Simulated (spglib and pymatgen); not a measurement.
Space group Pc (No. 7); a = 5.1060 Å, b = 5.5241 Å, c = 8.2140 Å, α = γ = 90.00°, β = 128.37°

| atom | site | symmetry | x | y | z |
|---|---|---|---|---|---|
| Li | 2a | 1 | 0.2548 | 0.1637 | 0.7531 |
| Li | 2a | 1 | 0.5054 | 0.6711 | 0.0045 |
| Co | 2a | 1 | 0.9984 | 0.6674 | 0.4988 |
| Ge | 2a | 1 | 0.7485 | 0.1692 | 0.2535 |
| O | 2a | 1 | 0.3968 | 0.1763 | 0.2517 |
| O | 2a | 1 | 0.6329 | 0.3215 | 0.0252 |
| O | 2a | 1 | 0.0892 | 0.3224 | 0.4813 |
| O | 2a | 1 | 0.8624 | 0.1364 | 0.7545 |

Which lines does a powder of this crystal give with Mo Kα radiation (λ = 0.71073 Å)?

Simulated powder pattern, Mo Kα, λ = 0.71073 Å (kinematic, ideal powder, no thermal factors, no anomalous dispersion; the 30 strongest lines at most, above 1 %, up to 2θ = 45°):

| 2θ (°) | d (Å) | I/Imax (%) | hkl |
|---|---|---|---|
| 9.72 | 4.193 | 100 | (011) |
| 10.19 | 4.003 | 60 | (100) |
| 10.20 | 3.999 | 63 | (-1 0 2) |
| 12.59 | 3.242 | 17 | (110) |
| 12.60 | 3.239 | 15 | (-1 1 2) |
| 14.68 | 2.782 | 59 | (012) |
| 14.78 | 2.762 | 31 | (020) |
| 16.00 | 2.553 | 57 | (-2 0 2) |
| 16.09 | 2.538 | 22 | (021) |
| 16.72 | 2.444 | 35 | (111) |
| 16.74 | 2.442 | 34 | (-1 1 3) |
| 16.82 | 2.429 | 32 | (-1 2 1) |
| 18.75 | 2.181 | 14 | (-2 1 1) |
| 18.76 | 2.180 | 15 | (-2 1 3) |
| 20.46 | 2.001 | 12 | (013) |
| 20.68 | 1.980 | 8.2 | (102) |
| 21.77 | 1.882 | 11 | (210) |
| 21.79 | 1.880 | 12 | (-2 1 4) |
| 21.85 | 1.875 | 12 | (-2 2 2) |
| 22.78 | 1.800 | 10.0 | (-2 2 3) |
| 24.21 | 1.695 | 8.1 | (023) |
| 24.53 | 1.673 | 19 | (130)+(-1 3 2) |
| 25.50 | 1.610 | 22 | (004) |
| 25.69 | 1.598 | 43 | (032) |
| 28.32 | 1.452 | 20 | (-3 1 1) |
| 28.35 | 1.451 | 20 | (-3 1 5) |
| 28.39 | 1.449 | 19 | (-3 2 3) |
| 30.40 | 1.355 | 15 | (230) |
| 30.42 | 1.354 | 16 | (-2 3 4) |
| 30.92 | 1.333 | 9.1 | (-1 4 1)+(-3 0 6) |

The structure is the DFT-relaxed one (GGA, GGA+U or r2SCAN) of Materials Project entry mp-756582. Worked out with spglib and pymatgen to 0.01 Å.
